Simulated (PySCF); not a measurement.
Gas-phase reaction: SnH4 + 4 C4H6 (butadiene) = Sn(CH3)4 + 4 C3H4 (propyne)

Method: PySCF energies plus ideal-gas RRHO corrections (1 bar). † marks an energy on the PBE0/def2-TZVP geometry and frequencies. MP2 and CCSD(T) freeze the core. All species are closed-shell singlets. Sn: scalar-relativistic def2 core potential, no spin-orbit coupling. MP2 isn't extrapolated to the basis-set limit; its ΔH°(298 K) is 118.5 kJ in def2-SVP and 57.3 kJ in def2-TZVPP. CCSD(T) isn't extrapolated to the basis-set limit. The harmonic model lacks anharmonicity and excited electronic states, which grow with temperature; levels with a mode under 35 cm⁻¹ are left out. Internal rotation in C4H6 (butadiene), Sn(CH3)4 is treated as a harmonic vibration of one conformer, which makes the entropy rough.

ΔH° and ΔS° at 298 K: CCSD(T)/def2-SVP† 193 kJ, 63 J/K; M06-2X/def2-TZVP† 90 kJ, 63 J/K; MP2/def2-TZVPP† 57 kJ, 63 J/K.

Task: With the heat capacities included, give log10 K (1 bar) at 500, 1000, 1400, 1600, 2000 K from CCSD(T)/def2-SVP†, M06-2X/def2-TZVP†, MP2/def2-TZVPP†.

Result: 
| T (K) | CCSD(T)/def2-SVP† | M06-2X/def2-TZVP† | MP2/def2-TZVPP† |
|---|---|---|---|
| 500 | -16.6 | -5.9 | -2.5 |
| 1000 | -6.1 | -0.7 | 1.0 |
| 1400 | -3.1 | 0.8 | 2.0 |
| 1600 | -2.1 | 1.2 | 2.3 |
| 2000 | -0.8 | 1.8 | 2.7 |
